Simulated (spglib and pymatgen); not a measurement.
# PmNi₃ in P6₃/mmc

Space group P6₃/mmc (No. 194); a = b = 5.7933 Å, c = 4.1936 Å, α = β = 90.00°, γ = 120.00°

```
atom  site  symmetry       x       y       z
----  ----  --------  ------  ------  ------
Pm      2d      -6m2  0.6667  0.3333  0.2500
Ni      6h       mm2  0.1385  0.2770  0.2500
```

**Question.** Generate every atomic position in the conventional cell.

**Answer.** 8 atoms, in fractional coordinates:

```
atom       x       y       z
----  ------  ------  ------
Pm    0.3333  0.6667  0.7500
Pm    0.6667  0.3333  0.2500
Ni    0.1385  0.2770  0.2500
Ni    0.1385  0.8615  0.2500
Ni    0.2770  0.1385  0.7500
Ni    0.7230  0.8615  0.2500
Ni    0.8615  0.1385  0.7500
Ni    0.8615  0.7230  0.7500
```

Coordinates from mp-863718 of the Materials Project (computed, not measured). (spglib and pymatgen; tolerance 0.01 Å.)
